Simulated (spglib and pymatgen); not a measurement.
Space group P6₃mc (No. 186); a = 4.5347 Å, b = 4.5347 Å, c = 7.2768 Å, α = 90.00°, β = 90.00°, γ = 120.00°

```tsv
atom	site	symmetry	x	y	z
Tm	2a	3m.	0.0000	0.0000	0.4938
Cu	2b	3m.	0.6667	0.3333	0.3285
Pb	2b	3m.	0.3333	0.6667	0.2239
```

All Cu atoms are moved by 0.15 Å along [110], the rest is kept.

Task: What space group results, and how do the sites split?

Result: Monoclinic, point group m (order 2, from 12), Pearson symbol mS12. Sites in one of the equivalent settings:

Space group Cc (No. 9); a = 4.5347 Å, b = 7.8543 Å, c = 7.2768 Å, α = β = γ = 90.00°

| atom | site | symmetry | x | y | z |
|---|---|---|---|---|---|
| Tm | 4a | 1 | 0.0000 | 0.0000 | 0.4938 |
| Cu | 4a | 1 | 0.0331 | 0.3333 | 0.3285 |
| Pb | 4a | 1 | 0.0000 | 0.6667 | 0.2239 |

Coordinates from mp-20663 of the Materials Project (computed, not measured). Analysis: spglib and pymatgen, 0.01 Å.
